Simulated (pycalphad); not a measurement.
**Phase fractions of Ti-9.498Nb (wt.%)**

All values are pycalphad results on the COST 507 light-alloy database (1999) (1 atm), not direct measurements. These are 1990s assessments: newer ones move some temperatures and phases. Phase fractions are per mole of atoms. Kinetics are ignored, which matters at the lower temperatures.

```tsv
T (K)	liquid	bcc	hcp
1150	-	1.000	-
1050	-	0.684	0.316
950	-	0.180	0.820
850	-	0.069	0.931
750	-	0.046	0.954
650	-	0.048	0.952
550	-	0.050	0.950
```
